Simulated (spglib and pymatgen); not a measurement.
Here is the system:

```xyz
14
Lattice="-4.7795 4.7795 4.7795 4.7795 -4.7795 4.7795 4.7795 4.7795 -4.7795" Properties=species:S:1:pos:R:3 pbc="T T T"
Nd     0.0000     7.1692     1.1949
Nd     0.0000     2.3897     3.5846
Nd     1.1949     0.0000     7.1692
Nd     3.5846     0.0000     2.3897
Nd     7.1692     1.1949     0.0000
Nd     2.3897     3.5846     0.0000
Te     3.0883     3.0883     3.0883
Te     0.6986    -0.6986     4.0809
Te     1.6912     6.4707    -1.6912
Te     4.0809     0.6986    -0.6986
Te    -1.6912     1.6912     6.4707
Te     0.6986     0.6986     0.6986
Te     6.4707    -1.6912     1.6912
Te    -0.6986     4.0809     0.6986
```

Q: Find the space group, the conventional cell and the occupied Wyckoff positions.

A: Cubic, point group -43m, Pearson symbol cI28; the primitive cell holds 14 atoms. Sites, in one of the equivalent choices of origin:

Space group I-43d (No. 220); a = 9.559 Å, b = 9.559 Å, c = 9.559 Å, α = 90.00°, β = 90.00°, γ = 90.00°

```csv
atom,site,symmetry,x,y,z
Nd,12a,-4..,0.0000,0.2500,0.3750
Te,16c,.3.,0.0731,0.0731,0.0731
```

Coordinates from mp-2204 of the Materials Project (computed, not measured). Worked out with spglib and pymatgen to 0.01 Å.
